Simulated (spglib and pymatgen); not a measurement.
Simulated powder pattern, Cu Kα, λ = 1.54184 Å (kinematic, ideal powder, no thermal factors, no anomalous dispersion; the 14 strongest lines at most, above 1 %, up to 2θ = 90°):

| 2θ (°) | I/Imax (%) |
|---|---|
| 23.78 | 25 |
| 28.58 | 19 |
| 28.70 | 100 |
| 29.40 | 81 |
| 29.42 | 72 |
| 29.58 | 95 |
| 30.09 | 25 |
| 30.53 | 33 |
| 31.27 | 30 |
| 33.56 | 53 |
| 36.76 | 30 |
| 48.95 | 27 |
| 50.07 | 21 |
| 51.17 | 27 |

Problem. Pick the candidate that matches the pattern.
A. AgSbO3, Fd-3m, origin choice 1 (No. 227), a = b = c = 10.2814 Å, α = β = γ = 90.00°
B. Dy5(SiSb)2, Cmce (No. 64), a = 15.0793 Å, b = 7.8385 Å, c = 7.8631 Å, α = β = γ = 90.00°
C. DySbO4, P-1 (No. 2), a = 5.3430 Å, b = 7.4751 Å, c = 7.5804 Å, α = 81.04°, β = 88.17°, γ = 89.69°
D. Mg(SbO3)2, P4₂/mnm (No. 136), a = b = 4.6624 Å, c = 9.2637 Å, α = β = γ = 90.00°

Solution. C, DySbO4, P-1 (No. 2), a = 5.3430 Å, b = 7.4751 Å, c = 7.5804 Å, α = 81.04°, β = 88.17°, γ = 89.69°

Other candidates: AgSbO3, DFT-relaxed, Materials Project mp-540872; Dy5(SiSb)2, DFT-relaxed, Materials Project mp-1212829; Mg(SbO3)2, DFT-relaxed, Materials Project mp-3653.

Coordinates from mp-1213234 of the Materials Project (computed, not measured). Analysis: spglib and pymatgen, 0.01 Å.
